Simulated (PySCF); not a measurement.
Gas-phase reaction: 2 SiH4 + F2 ⇌ 2 SiH2F + 2 H2

Computed with PySCF (xtb for GFN2) and rigid-rotor harmonic-oscillator thermochemistry at 1 bar. † marks an energy on the PBE0/def2-TZVP geometry and frequencies; other levels use their own. 6-31G* has spherical d functions here. Open shells (unrestricted): SiH2F (multiplicity 2); the rest are closed-shell singlets. GFN2 has no spin-polarisation term. B3LYP is the form with VWN-RPA correlation. SiH2F: computed as isolated molecules; such fragments, hydroxides, amides, oligomers or adducts are transient or little studied in the gas. The harmonic model lacks anharmonicity and excited electronic states, which grow with temperature; levels with a mode under 35 cm⁻¹ are left out.

```tsv
level	ΔE electronic, kJ	ΔH°(298 K), kJ	ΔS°(298 K), J/K	ΔG°(800 K), kJ
B3LYP/6-31G*	-359	-375	149	-501
B3LYP/def2-TZVP†	-405	-420	149	-546
GFN2-xTB	-197	-216	152	-343
HF/6-31G*	-454	-472	149	-598
r2SCAN/def2-TZVP†	-421	-437	149	-563
ωB97X-V/def2-TZVP†	-378	-394	149	-520
```
ΔH° is lowest at HF/6-31G* and highest at GFN2-xTB. No reference value is set beside these.
